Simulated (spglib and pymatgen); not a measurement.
Space group Ibam (No. 72); a = 10.096 Å, b = 12.015 Å, c = 6.051 Å, α = β = γ = 90.00°

```tsv
atom	site	symmetry	x	y	z
Nd	8j	..m	0.2694	0.1324	0.0000
Ge	4b	222	0.0000	0.5000	0.2500
Ge	8j	..m	0.3411	0.3996	0.0000
Ge	8g	.2.	0.0000	0.2233	0.2500
Rh	4a	222	0.0000	0.0000	0.2500
Rh	8j	..m	0.1069	0.3592	0.0000
```

List the strongest reflections for Cu Kα radiation (λ = 1.54184 Å).

Simulated powder pattern, Cu Kα, λ = 1.54184 Å (kinematic, ideal powder, no thermal factors, no anomalous dispersion; the 30 strongest lines at most, above 1 %, up to 2θ = 90°):

| 2θ (°) | d (Å) | I/Imax (%) | hkl |
|---|---|---|---|
| 23.90 | 3.723 | 6.4 | (130) |
| 29.52 | 3.026 | 16 | (002) |
| 29.74 | 3.004 | 14 | (040) |
| 31.76 | 2.817 | 7.6 | (112) |
| 33.94 | 2.642 | 100 | (321) |
| 34.56 | 2.595 | 82 | (202) |
| 34.75 | 2.581 | 69 | (240) |
| 35.57 | 2.524 | 8.5 | (400) |
| 38.33 | 2.348 | 11 | (132) |
| 39.40 | 2.287 | 17 | (411) |
| 42.40 | 2.132 | 96 | (042) |
| 45.02 | 2.014 | 11 | (431) |
| 46.88 | 1.938 | 12 | (402) |
| 47.02 | 1.932 | 8.1 | (440) |
| 49.98 | 1.825 | 25 | (521) |
| 54.20 | 1.692 | 6.1 | (170) |
| 55.25 | 1.663 | 24 | (323) |
| 55.51 | 1.655 | 19 | (361) |
| 56.51 | 1.629 | 8.6 | (442) |
| 61.27 | 1.513 | 19 | (004) |
| 61.77 | 1.502 | 8.7 | (080) |
| 63.23 | 1.471 | 10.0 | (602) |
| 63.35 | 1.468 | 9.2 | (640) |
| 67.46 | 1.388 | 10 | (523) |
| 67.69 | 1.384 | 7.1 | (561) |
| 68.79 | 1.365 | 6.1 | (372) |
| 72.15 | 1.309 | 8.7 | (363) |
| 72.41 | 1.305 | 16 | (244) |
| 72.75 | 1.300 | 9.9 | (282) |
| 87.10 | 1.119 | 6.7 | (325) |

Coordinates from mp-18678 of the Materials Project (computed, not measured). By spglib and pymatgen, symprec 0.01 Å.
